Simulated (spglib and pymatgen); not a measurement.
**ScCu in Pm-3m**

Space group Pm-3m (No. 221); a = b = c = 3.241 Å, α = β = γ = 90.00°

```
atom  site  symmetry       x       y       z
----  ----  --------  ------  ------  ------
Sc      1b      m-3m  0.5000  0.5000  0.5000
Cu      1a      m-3m  0.0000  0.0000  0.0000
```

### Question
Do the factor-group analysis of the Γ-point phonons.

### Answer
Point group m-3m, 2 atoms in the primitive cell, 6 modes. Γ = 2T1u. Acoustic: T1u. IR active: T1u. Raman active: none. Silent: none. (Labels as in phonopy's character tables, standard setting.)

The structure is the DFT-relaxed one (GGA, GGA+U or r2SCAN) of Materials Project entry mp-1169. By spglib and pymatgen, symprec 0.01 Å.
